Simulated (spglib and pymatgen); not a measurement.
# Nb4Co2C structure problem

Space group Fd-3m, origin choice 1 (No. 227); a = b = c = 11.688 Å, α = β = γ = 90.00°

```json
[
 {"atom": "Nb", "site": "16c", "symmetry": ".-3m", "x": "0.1250", "y": "0.1250", "z": "0.1250"},
 {"atom": "Nb", "site": "48f", "symmetry": "2.mm", "x": "0.0000", "y": "0.0000", "z": "0.3127"},
 {"atom": "Co", "site": "32e", "symmetry": ".3m", "x": "0.3298", "y": "0.3298", "z": "0.3298"},
 {"atom": "C", "site": "16d", "symmetry": ".-3m", "x": "0.6250", "y": "0.6250", "z": "0.6250"}
]
```

Task: List the spots of the zero-order Laue zone for the beam along [011].

Result: one of each Friedel pair, out to 0.51 1/Å (kinematic intensities, thin crystal, no double diffraction; above 0.5 % of the strongest):

| hkl | g (1/Å) | d (Å) | I (%) |
|---|---|---|---|
| 2 2 -2 | 0.296 | 3.374 | 6.3 |
| 2 -2 2 | 0.296 | 3.374 | 6.3 |
| 1 3 -3 | 0.373 | 2.681 | 18 |
| 1 -3 3 | 0.373 | 2.681 | 18 |
| 4 2 -2 | 0.419 | 2.386 | 42 |
| 4 -2 2 | 0.419 | 2.386 | 42 |
| 5 1 -1 | 0.445 | 2.249 | 80 |
| 5 -1 1 | 0.445 | 2.249 | 80 |
| 3 3 -3 | 0.445 | 2.249 | 100 |
| 3 -3 3 | 0.445 | 2.249 | 100 |
| 0 4 -4 | 0.484 | 2.066 | 82 |
| 2 4 -4 | 0.513 | 1.948 | 11 |
| 2 -4 4 | 0.513 | 1.948 | 11 |

Structure: Materials Project mp-1193683, relaxed with DFT. By spglib and pymatgen, symprec 0.01 Å.
